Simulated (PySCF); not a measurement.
Gas-phase reaction: 2 SnO → Sn₂O₂

Computed with PySCF and rigid-rotor harmonic-oscillator thermochemistry at 1 bar. † marks an energy on the PBE0/def2-TZVP geometry and frequencies; other levels use their own. MP2 freezes the core. All species are closed-shell singlets. B3LYP is the form with VWN-RPA correlation. Sn: scalar-relativistic def2 core potential, no spin-orbit coupling. Sn₂O₂: computed as isolated molecules; such fragments, hydroxides, amides, oligomers or adducts are transient or little studied in the gas. MP2 isn't extrapolated to the basis-set limit.

```json
[
 {"level": "B3LYP/def2-TZVP†", "ΔH°(298 K), kJ": "-283"},
 {"level": "BLYP/def2-TZVP†", "ΔH°(298 K), kJ": "…"},
 {"level": "M06-2X/def2-TZVP†", "ΔH°(298 K), kJ": "…"},
 {"level": "MP2/def2-TZVPP†", "ΔH°(298 K), kJ": "-270"},
 {"level": "PBE/def2-TZVP†", "ΔH°(298 K), kJ": "-272"},
 {"level": "PBE0/def2-QZVP†", "ΔH°(298 K), kJ": "-318"},
 {"level": "PBE0/def2-SVP†", "ΔH°(298 K), kJ": "-328"},
 {"level": "PBE0/def2-TZVP", "ΔH°(298 K), kJ": "…"},
 {"level": "r2SCAN/def2-TZVP†", "ΔH°(298 K), kJ": "-312"},
 {"level": "ωB97M-V/def2-TZVP†", "ΔH°(298 K), kJ": "…"}
]
```

What belongs in the gaps?


- BLYP/def2-TZVP†, ΔH°(298 K), kJ: -239
- M06-2X/def2-TZVP†, ΔH°(298 K), kJ: -365
- PBE0/def2-TZVP, ΔH°(298 K), kJ: -317
- ωB97M-V/def2-TZVP†, ΔH°(298 K), kJ: -332
